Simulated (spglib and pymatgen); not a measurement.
TiAl$_{2}$Cr$_{3}$C$_{2}$ in P3m1

Space group P3m1 (No. 156); a = b = 2.892 Å, c = 12.938 Å, α = β = 90.00°, γ = 120.00°

| atom | site | symmetry | x | y | z |
|---|---|---|---|---|---|
| Ti | 1a | 3m. | 0.0000 | 0.0000 | 0.5856 |
| Al | 1a | 3m. | 0.0000 | 0.0000 | 0.2456 |
| Al | 1c | 3m. | 0.6667 | 0.3333 | 0.7626 |
| Cr | 1c | 3m. | 0.6667 | 0.3333 | 0.4096 |
| Cr | 1c | 3m. | 0.6667 | 0.3333 | 0.0836 |
| Cr | 1a | 3m. | 0.0000 | 0.0000 | 0.9213 |
| C | 1b | 3m. | 0.3333 | 0.6667 | 0.4895 |
| C | 1b | 3m. | 0.3333 | 0.6667 | 0.0021 |

The cell is strained by -3 % along [111]; perpendicular directions and fractional coordinates are kept.

Q: What space group results, and how do the sites split?

A: Triclinic, point group 1 (order 1, from 6), Pearson symbol aP8. Sites in one of the equivalent settings:

Space group P1 (No. 1); a = 2.888 Å, b = 2.891 Å, c = 12.569 Å, α = 89.63°, β = 89.26°, γ = 60.03°

```csv
atom,site,symmetry,x,y,z
Ti,1a,1,0.0000,0.0000,0.4144
Al,1a,1,0.0000,0.0000,0.7544
Al,1a,1,0.3333,0.3333,0.2374
Cr,1a,1,0.3333,0.3333,0.5904
Cr,1a,1,0.3333,0.3333,0.9164
Cr,1a,1,0.0000,0.0000,0.0787
C,1a,1,0.6667,0.6667,0.5105
C,1a,1,0.6667,0.6667,0.9979
```

The structure is the DFT-relaxed one (GGA, GGA+U or r2SCAN) of Materials Project entry mp-1217049. (spglib and pymatgen; tolerance 0.01 Å.)
